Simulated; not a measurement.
DFT, PBE, plane waves, the program's default PAW files: diamond-structure Si with a vacancy, atoms displaced (Si63), unrelaxed at the host's lattice constant, 63 atoms. Basis and mesh were picked for this test and aren't claimed converged.

```yaml
cell: 10.86, 10.86, 10.86 Å; 90, 90, 90°
distance_to_the_nearest_atom: 2.25 to 2.36 Å
task: single point
k mesh: 2×2×2
hamiltonian.xc: pbe
kind_of_files: paw
scf.occupations.method: gaussian
scf.occupations.width: 0.05 eV
output.forces: true
memory maximum (--max-ram): 200GiB
accuracy: medium (default)
basis.precision: auto (default)
basis.xc_grid: 2 (default)
scf.eigensolver.kind: auto (default)
scf.convergence.dr2_threshold: 1e-06 (default)
scf.lower_state_search: light (default)
k-points after symmetry: 8
bands_at_the_start: 189
electrons: 252
plane waves at Γ: 25173
cutoff (eV): 420
FFT grid: 75×75×75
symmetry_operations: 1
```

Hardware: Arm Neoverse V2, 96 cores on 1 socket, no SMT, 1 L3 cache group.

Wall times, medians of two to five repeats, each run alone on the node (launch to exit). Unless noted, each process is bound to its own block of adjacent cores. Build: release build for Arm (Neoverse V2), one process with threads. Other compilers and libraries give other times. Scratch files lie in a memory file system.

First run (16 threads, scf.mixing.algorithm = auto (default), scf.mixing.beta = not set, scf.mixing.preconditioner = auto (default), scf.mixing.ndim = not set):

```
── phase timings ───────────────────────
phase                  total
diag                  5.935s
forces                0.591s
density               0.430s
complement_search     0.349s
potential             0.137s
mixing                0.032s
xc_out                0.014s
paw_out               0.003s
energy_assemble       0.002s
fermi                 0.002s
energy                0.001s
hubbard               0.000s
work_function         0.000s
efg                   0.000s
charged_cell          0.000s
Σ                     7.495s
```

Second run:

```
── phase timings ───────────────────────
phase                  total
diag                  8.041s
forces                0.593s
density               0.539s
complement_search     0.347s
potential             0.302s
mixing                0.027s
xc_out                0.014s
paw_out               0.003s
fermi                 0.002s
energy_assemble       0.002s
energy                0.001s
hubbard               0.000s
efg                   0.000s
work_function         0.000s
charged_cell          0.000s
Σ                     9.873s
```

**Question.** Both blocks come from the same system on the same machine. Which change was made from the first run to the second?
A) scf.mixing.preconditioner = local_kerker
B) scf.mixing.algorithm = anderson, scf.mixing.ndim = 16
C) scf.mixing.algorithm = broyden, scf.mixing.beta = 0.1
D) scf.mixing.ndim = 4

**Answer.** C, scf.mixing.algorithm = broyden, scf.mixing.beta = 0.1. The largest move is in band solves (diag): 5.9 s to 8.0 s. The band solves carry the change: the iterations make 22900 against 31269 applications of H to a band, at 0.26 against 0.26 ms of diag time each. As resolved by the program: mixer MSR1 against Broyden. The other changes gave 7.3 s (scf.mixing.preconditioner = local_kerker), 7.5 s (scf.mixing.algorithm = anderson, scf.mixing.ndim = 16), 7.8 s (scf.mixing.ndim = 4), against 10 s here and 7.8 s at first.

Keys are those of the program.
